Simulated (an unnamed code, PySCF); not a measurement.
C₄H₇BO, SMILES C1C(C)=CB1O. Atoms are numbered in the order given.

```xyz
13

C     -2.3570    -0.0946     0.3625
C     -0.8871    -0.0003     0.1713
C      0.0619     0.7762     0.7607
B      1.1151     0.0774    -0.1388
O      2.4470     0.1227    -0.3500
C     -0.0402    -0.8135    -0.8032
H     -2.8770     0.1117    -0.5883
H     -2.6370    -1.1226     0.6484
H     -2.7258     0.6016     1.1289
H     -0.0743     1.5315     1.5396
H      2.8869     0.7704     0.2105
H     -0.2778    -0.6501    -1.8687
H     -0.0350    -1.9010    -0.6138
```
Charge 0, spin multiplicity 1.

Geometry optimised at PBE0-D3(BJ)/def2-SVP. This is a generated structure with no PubChem entry under its InChIKey; it may be hypothetical. One conformer was computed; it need not be the lowest.

Two levels are set side by side: PBE-D3(BJ)/def2-SVP (unnamed code) and PBE0-D3(BJ)/def2-SVP (unnamed code). Each level has its own optimised geometry; the coordinates shown are those of the second. Frequencies come from the Hessian of PySCF at each geometry. Differences are taken from unrounded values.

```json
[
 {"quantity": "mean bond length (Å)", "PBE0-D3(BJ)": "1.265", "PBE-D3(BJ)": "1.274", "PBE-D3(BJ) minus PBE0-D3(BJ)": "0.009"},
 {"quantity": "bond C1–C2 (Å)", "PBE0-D3(BJ)": "1.485", "PBE-D3(BJ)": "1.492", "PBE-D3(BJ) minus PBE0-D3(BJ)": "0.006"},
 {"quantity": "bond C2–C3 (Å)", "PBE0-D3(BJ)": "1.360", "PBE-D3(BJ)": "1.373", "PBE-D3(BJ) minus PBE0-D3(BJ)": "0.012"},
 {"quantity": "bond C2–C6 (Å)", "PBE0-D3(BJ)": "1.526", "PBE-D3(BJ)": "1.535", "PBE-D3(BJ) minus PBE0-D3(BJ)": "0.010"},
 {"quantity": "bond C3–B4 (Å)", "PBE0-D3(BJ)": "1.551", "PBE-D3(BJ)": "1.558", "PBE-D3(BJ) minus PBE0-D3(BJ)": "0.006"},
 {"quantity": "bond B4–O5 (Å)", "PBE0-D3(BJ)": "1.349", "PBE-D3(BJ)": "1.360", "PBE-D3(BJ) minus PBE0-D3(BJ)": "0.011"},
 {"quantity": "bond B4–C6 (Å)", "PBE0-D3(BJ)": "1.603", "PBE-D3(BJ)": "1.611", "PBE-D3(BJ) minus PBE0-D3(BJ)": "0.008"},
 {"quantity": "bond C1–H7 (Å)", "PBE0-D3(BJ)": "1.103", "PBE-D3(BJ)": "1.112", "PBE-D3(BJ) minus PBE0-D3(BJ)": "0.009"},
 {"quantity": "bond C1–H8 (Å)", "PBE0-D3(BJ)": "1.103", "PBE-D3(BJ)": "1.112", "PBE-D3(BJ) minus PBE0-D3(BJ)": "0.009"},
 {"quantity": "bond C1–H9 (Å)", "PBE0-D3(BJ)": "1.099", "PBE-D3(BJ)": "1.107", "PBE-D3(BJ) minus PBE0-D3(BJ)": "0.008"},
 {"quantity": "bond C3–H10 (Å)", "PBE0-D3(BJ)": "1.094", "PBE-D3(BJ)": "1.102", "PBE-D3(BJ) minus PBE0-D3(BJ)": "0.008"},
 {"quantity": "bond O5–H11 (Å)", "PBE0-D3(BJ)": "0.963", "PBE-D3(BJ)": "0.975", "PBE-D3(BJ) minus PBE0-D3(BJ)": "0.012"},
 {"quantity": "bond C6–H12 (Å)", "PBE0-D3(BJ)": "1.104", "PBE-D3(BJ)": "1.112", "PBE-D3(BJ) minus PBE0-D3(BJ)": "0.008"},
 {"quantity": "bond C6–H13 (Å)", "PBE0-D3(BJ)": "1.104", "PBE-D3(BJ)": "1.112", "PBE-D3(BJ) minus PBE0-D3(BJ)": "0.008"},
 {"quantity": "highest harmonic wavenumber (cm⁻¹)", "PBE0-D3(BJ)": "3901", "PBE-D3(BJ)": "3723", "PBE-D3(BJ) minus PBE0-D3(BJ)": "-179"},
 {"quantity": "mean harmonic wavenumber (cm⁻¹)", "PBE0-D3(BJ)": "1409", "PBE-D3(BJ)": "1361", "PBE-D3(BJ) minus PBE0-D3(BJ)": "-48"},
 {"quantity": "zero-point energy (kcal/mol)", "PBE0-D3(BJ)": "66.48", "PBE-D3(BJ)": "64.22", "PBE-D3(BJ) minus PBE0-D3(BJ)": "-2.26"}
]
```

Exact exchange shortens and stiffens bonds; PBE has none. Differences between two approximate levels are no errors against the true value.
